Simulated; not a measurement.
Step by step: formation energy of Ca3PbO (anti-perovskite, Pm-3m) from the elements

We look at the formation energy of Ca3PbO (anti-perovskite, Pm-3m) from the elements. Reaction: Pb (fcc) + 3 Ca (fcc) + 1/2 O2 (gas) → Ca3PbO (anti-perovskite). A negative value means that the right-hand side lies lower. The value is per atom of the solid.

Ca3PbO (anti-perovskite, Pm-3m), 5 atoms in the cell; this is a cell from a database of computed structures that this text hasn't matched to a measured one. Conventional cell: a = 4.804 Å, b = 4.804 Å, c = 4.804 Å, α = 90.00°, β = 90.00°, γ = 90.00°.

Method: PAW, neutral cells at 0 K with nuclei at rest, on structures from PBE+D3(BJ). The program runs with its default PAW set. Other levels take these structures. The lattices are those relaxed with PBE+D3(BJ), so at other levels the solids can be strained. Spin-orbit coupling is left out.

Total energies of the cells in eV, at zero smearing width. They compare only within one column; the weights balance every element.

```
cell                      atoms  weight     r2SCAN+D4
------------------------  -----  ------  ------------
Ca3PbO (anti-perovskite)      5      +2  -17960.99864
Pb (fcc)                      1      −2  -11920.99146
Ca (fcc)                      1      −6   -1821.68896
O2 (gas)                      2      −1   -1131.96199
```

r2SCAN+D4: 2 × (-17960.99864) − 2 × (-11920.99146) − 6 × (-1821.68896) − (-1131.96199) = -17.919 eV; dividing by 10 atoms gives -1.79 eV/atom.

What follows from the r2SCAN+D4 value: A formula unit of Ca3PbO has 5 atoms, so it forms with -1.7919 × 5 = -8.960 eV, or -864.5 kJ/mol at 96.485 kJ/mol per eV.
